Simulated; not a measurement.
# Quick settings and what they miss: Cd3Pd (P1, 4 atoms in the cell)

Self-consistent single point.

```yaml
crystal:
  lattice:
    - [-2.07103, 2.07103, 4.35339]
    - [2.07103, -2.07103, 4.35339]
    - [2.07103, 2.07103, -4.35339]
  atoms:
    - { symbol: Cd, position: [0.74786, 0.24006, 0.49618] }
    - { symbol: Cd, position: [0.24509, 0.73772, 0.49307] }
    - { symbol: Cd, position: [0.51250, 0.50315, 0.01209] }
    - { symbol: Pd, position: [0.99455, 0.01906, 0.99865] }
```

Method: PBEsol, harder PAW files (source: dft) made with PBE (plane waves).

Base settings: basis.ecutwfc = 600 eV; kpoints.mp_grid.grid = 7 7 9; hamiltonian.xc = pbesol; hamiltonian.pseudopotentials = {kind: paw, source: dft}; scf.occupations.method = cold; scf.occupations.width = 0.136 eV.

Tight run (finer mesh or higher cutoff; not a proven limit): basis.ecutwfc: 600 eV → 840 eV; kpoints.mp_grid.grid: 7 7 9 → 10 10 13; scf.convergence.dr2_threshold: default (1e-07 eV) → 1e-09 eV. It gave Fermi level (on the code's own zero) 16.30 eV; pressure -2.78 GPa; largest force (vector length) 0.409 eV/Å.

Quick runs, as changes from the base:
- A: the base itself
- B: kpoints.mp_grid.grid: 7 7 9 → 4 4 4; scf.convergence.dr2_threshold: default (1e-07 eV) → 0.001 eV
- C: basis.ecutwfc: 600 eV → 420 eV; kpoints.mp_grid.grid: 7 7 9 → 4 4 4
- D: basis.ecutwfc: 600 eV → 300 eV; kpoints.mp_grid.grid: 7 7 9 → 4 4 4; scf.occupations.method: cold → gaussian; scf.occupations.width: 0.136 eV → 0.2 eV; kpoints.mp_grid.shift: default → 0.5 0.5 0.5
- E: basis.ecutwfc: 600 eV → 300 eV; kpoints.mp_grid.grid: 7 7 9 → 2 2 2; hamiltonian.xc: pbesol → lda; kpoints.mp_grid.shift: default → 0.5 0.5 0.5; scf.convergence.dr2_threshold: default (1e-07 eV) → 0.0001 eV [LDA (PW92)]
- F: basis.ecutwfc: 600 eV → 480 eV; kpoints.mp_grid.grid: 7 7 9 → 6 6 6; hamiltonian.xc: pbesol → lda [LDA (PW92)]

Energies are extrapolated to zero smearing width, which holds to low order in the width alone.

Dashes: time of B, C, D, E, under 30 s; energy of E, F, another energy zero.

† marks runs with another functional, U, potentials or spin treatment: their distance from the tight run is not a convergence error alone.

The count of work is k-points × plane waves × bands × iterations; it is no time. Core times come from one kind of shared machine and are given to one figure; runs under 30 s give none.

Pressures in the table are the program's without its Pulay estimate, at a fixed set of plane waves; the tight run's value above holds the estimate.

The starting cell comes from a database of computed structures (which also holds hypothetical and non-ambient phases and stackings), without a prior relaxation at this level. Its atoms were displaced at random from the sites of space group no. 139. Spin polarisation is off.

```csv
run,energy less tight (meV/atom),pressure less tight (GPa),largest miss in a force vector (eV/Å),count of work / tight,core time / tight (rough)
A,-0.3,0.02,0.011,0.17,0.1
B,-9.6,0.23,0.006,0.017,–
C,112.3,-9.80,0.009,0.014,–
D,4954.9,-238.21,0.208,0.0086,–
E†,–,-244.28,0.265,0.00076,–
F†,–,-5.67,0.082,0.063,0.05
```

Among the runs at the tight run's level, the energy misses run from 0.3 to 4954.9 meV/atom.

Keys are those of the program.
